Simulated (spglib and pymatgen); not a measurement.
Space group C2/m (No. 12); a = 16.121 Å, b = 4.429 Å, c = 6.900 Å, α = 90.00°, β = 115.14°, γ = 90.00°

| atom | site | symmetry | x | y | z |
|---|---|---|---|---|---|
| Ho | 2a | 2/m | 0.0000 | 0.0000 | 0.0000 |
| Ho | 4i | m | 0.1316 | 0.0000 | 0.6368 |
| Cu | 4i | m | 0.3330 | 0.0000 | 0.0175 |
| Cu | 4i | m | 0.3249 | 0.0000 | 0.6341 |
| Sn | 4i | m | 0.2164 | 0.0000 | 0.2101 |
| Sn | 4i | m | 0.0034 | 0.5000 | 0.3004 |

Problem. Decompose the zone-centre vibrations into irreducible representations and say which are IR or Raman active.

Solution. Point group 2/m, 11 atoms in the primitive cell, 33 modes. Γ = 10Ag + 5Bg + 6Au + 12Bu. Acoustic: Au + 2Bu. IR active: 5Au + 10Bu. Raman active: 10Ag + 5Bg. Silent: none. (Labels as in phonopy's character tables, standard setting.)

The structure is the DFT-relaxed one (GGA, GGA+U or r2SCAN) of Materials Project entry mp-1103249. (spglib and pymatgen; tolerance 0.01 Å.)
